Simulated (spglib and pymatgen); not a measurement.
Space group P31c (No. 159); a = b = 6.324 Å, c = 10.244 Å, α = β = 90.00°, γ = 120.00°

```csv
atom,site,symmetry,x,y,z
Ba,2b,3..,0.6667,0.3333,0.4813
Yb,2b,3..,0.3333,0.6667,0.3622
Co,6c,1,0.3273,0.1766,0.1784
Co,2a,3..,0.0000,0.0000,0.4755
O,6c,1,0.2222,0.3322,0.4932
O,2a,3..,0.0000,0.0000,0.2603
O,6c,1,0.4931,0.0149,0.2356
```

**Question.** Do the factor-group analysis of the Γ-point phonons.

**Answer.** Point group 3m, 26 atoms in the primitive cell, 78 modes. Γ = 13A1 + 13A2 + 26E. Acoustic: A1 + E. IR active: 12A1 + 25E. Raman active: 12A1 + 25E. Silent: 13A2. (Labels as in phonopy's character tables, standard setting.)

Coordinates from mp-22245 of the Materials Project (computed, not measured). Analysis: spglib and pymatgen, 0.01 Å.
